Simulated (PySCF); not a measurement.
Gas-phase reaction: 2 GeH4 + 3 C2H4 ⇌ 2 GeH2 + 2 C3H8

Energies from PySCF (xtb for GFN2), thermal terms from the rigid-rotor harmonic-oscillator model, ideal gas at 1 bar. † marks an energy on the PBE0/def2-TZVP geometry and frequencies; other levels use their own. 6-31G* has spherical d functions here. All species are closed-shell singlets. Ge: all electrons, no relativistic terms. GeH2: computed as isolated molecules; such fragments, hydroxides, amides, oligomers or adducts are transient or little studied in the gas. The harmonic model lacks anharmonicity and excited electronic states, which grow with temperature; levels with a mode under 35 cm⁻¹ are left out. Internal rotation in C3H8 is treated as a harmonic vibration of one conformer, which makes the entropy rough.

ΔH° and ΔS° at 298 K: GFN2-xTB -312 kJ, -112 J/K; HF/6-31G* -58 kJ, -115 J/K; HF/def2-TZVP† -4 kJ, -114 J/K.

**Question.** With the heat capacities included, give log10 K (1 bar) at 500, 600, 800, 1400, 2500 K from GFN2-xTB, HF/6-31G*, HF/def2-TZVP†.

**Answer.** 
| T (K) | GFN2-xTB | HF/6-31G* | HF/def2-TZVP† |
|---|---|---|---|
| 500 | 26.7 | 0.0 | -5.6 |
| 600 | 21.2 | -1.0 | -5.7 |
| 800 | 14.3 | -2.3 | -5.8 |
| 1400 | 5.5 | -4.0 | -6.0 |
| 2500 | 0.4 | -4.9 | -6.0 |
